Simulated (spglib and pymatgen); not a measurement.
```cif
data_Al4Ca4O20Ta4
_chemical_formula_sum 'Ca4 Ta4 Al4 O20'
_space_group_name_H-M_alt 'C2/c'
_space_group_IT_number 15
_space_group_name_Hall '-C 2yc'
_cell_length_a 6.69936
_cell_length_b 8.92771
_cell_length_c 7.34975
_cell_angle_alpha 90.000
_cell_angle_beta 114.310
_cell_angle_gamma 90.000
loop_
_atom_site_label
_atom_site_type_symbol
_atom_site_symmetry_multiplicity
_atom_site_Wyckoff_symbol
_atom_site_fract_x
_atom_site_fract_y
_atom_site_fract_z
_atom_site_occupancy
Ca1 Ca 4 e 0.00000 0.66741 0.25000 1
Ta1 Ta 4 a 0.00000 0.00000 0.00000 1
Al1 Al 4 e 0.00000 0.31656 0.25000 1
O1 O 4 e 0.00000 0.07421 0.75000 1
O2 O 8 f 0.10350 0.20389 0.11232 1
O3 O 8 f 0.30904 0.05805 0.58693 1
```

Problem. Decompose the zone-centre vibrations into irreducible representations and say which are IR or Raman active.

Solution. Point group 2/m, 16 atoms in the primitive cell, 48 modes. Γ = 9Ag + 12Bg + 12Au + 15Bu. Acoustic: Au + 2Bu. IR active: 11Au + 13Bu. Raman active: 9Ag + 12Bg. Silent: none. (Labels as in phonopy's character tables, standard setting.)

Problem. Can this crystal be polar, piezoelectric or chiral, and how many independent tensor components has it?

Solution. 
* **Point group**: 2/m
* **Centre of inversion**: yes
* **Chiral (Sohncke) group**: no
* **Spontaneous polarisation**: forbidden
* **Dielectric tensor**: 4 independent; non-zero ε11, ε22, ε33, ε13
* **Piezoelectric tensor**: all zero
* **Elastic tensor**: 13 independent; non-zero C11, C12, C13, C15, C22, C23, C25, C33, C35, C44, C46, C55, C66

(Cartesian frame: b along y, a along x; Voigt indices.)

Structure: Materials Project mp-15733, relaxed with DFT. (spglib and pymatgen; tolerance 0.01 Å.)
